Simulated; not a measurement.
Consider the energy to part Sb2O3 (Fd-3m) into free Sb4O6 molecules, per molecule. Reaction: 2 Sb2O3 (Fd-3m) → Sb4O6 (gas).

Sb2O3 (Fd-3m), 20 atoms in the cell, k-point mesh 5×5×5 on the run's own vectors.
```
CELL_PARAMETERS angstrom
      0.00000     5.55708     5.55708
      5.55708     0.00000     5.55708
      5.55708     5.55708     0.00000
ATOMIC_POSITIONS crystal
  Sb 0.36686 0.89941 0.36686
  Sb 0.35059 0.88314 0.88314
  Sb 0.36686 0.36686 0.89941
  Sb 0.88314 0.88314 0.88314
  Sb 0.36686 0.36686 0.36686
  Sb 0.88314 0.88314 0.35059
  Sb 0.89941 0.36686 0.36686
  Sb 0.88314 0.35059 0.88314
  O  0.19071 0.80929 0.80929
  O  0.44071 0.05929 0.05929
  O  0.80929 0.19071 0.19071
  O  0.05929 0.44071 0.44071
  O  0.80929 0.19071 0.80929
  O  0.05929 0.44071 0.05929
  O  0.19071 0.80929 0.19071
  O  0.44071 0.05929 0.44071
  O  0.80929 0.80929 0.19071
  O  0.05929 0.05929 0.44071
  O  0.19071 0.19071 0.80929
  O  0.44071 0.44071 0.05929
```

An isolated Sb4O6 molecule (singlet) in a box of 15 × 15 × 16 Å.
```xyz
10

Sb     1.2629    -1.2629    -1.2629
O      2.1229     0.0000     0.0000
O      0.0000     0.0000    -2.1229
O      0.0000    -2.1230     0.0000
Sb    -1.2629    -1.2629     1.2629
O      0.0000     0.0000     2.1229
O     -2.1229     0.0000     0.0000
Sb    -1.2629     1.2629    -1.2629
O      0.0000     2.1230     0.0000
Sb     1.2629     1.2629     1.2629
```

Computed with an electronic-structure code (plane waves, PAW), the program's default PAW set, cutoff 420 eV, 500 eV for r2SCAN. The structures are at rest with PBE+D3(BJ); other levels are single points on them. HSE06 runs on coarser k-point meshes, mended by the PBE difference between the two meshes. Neutral cells; Fermi-Dirac smearing of at most 0.05 eV in the solids, energies taken to zero width. The lattices are those relaxed with PBE+D3(BJ), so at other levels the solids can be strained, which adds to the spread. Larger cells are relaxed from a start prepared with the learned potential CHGNet, on a coarser mesh till forces fall under 0.03 eV/Å, which some starts already meet. A dispersion term (D3(BJ), or D4 for r2SCAN) was computed beside these levels and is taken off wherever the name lacks it. Static lattices, no vibrational contributions. The structures are the rest points that the relaxations reached, not proven lowest. The runs are scalar-relativistic, without spin-orbit coupling.

Q: Predict the value from PBE.

A: 0.67 eV, for 2 Sb2O3 (Fd-3m) → Sb4O6 (gas).

Q: What do the other levels give, and how wide is the spread?

A: 
| Method | value (eV) | less PBE |
|---|---|---|
| PBE+D3(BJ) | 2.39 | 1.72 |
| r2SCAN+D4 | 2.22 | 1.55 |
| HSE06 | 0.73 | 0.06 |

The levels shown span 1.72 eV, from PBE (0.67) to PBE+D3(BJ) (2.39).

The program is a first-principles code.
